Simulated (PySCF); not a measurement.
Gas-phase reaction: Sn(CH3)4 + 2 CH4 = SnH4 + 2 C3H8

Method: PySCF energies plus ideal-gas RRHO corrections (1 bar). † marks an energy on the PBE0/def2-TZVP geometry and frequencies. MP2 freezes the core. All species are closed-shell singlets. B3LYP is the form with VWN-RPA correlation. Sn: scalar-relativistic def2 core potential, no spin-orbit coupling. MP2 isn't extrapolated to the basis-set limit.

MP2/def2-SVP† gives ΔH°(298 K) = 65 kJ.

Problem. What do PBE0/def2-SVP†, M06-2X/def2-TZVP†, B3LYP/def2-TZVP† give?

Solution. PBE0/def2-SVP†: 52 kJ; M06-2X/def2-TZVP†: 119 kJ; B3LYP/def2-TZVP†: 93 kJ. For scale, ΔH°(298 K) is 65 kJ at this level, 98 kJ at ωB97M-V/def2-TZVP†, and runs from -150 to 132 kJ over the 16 levels computed.
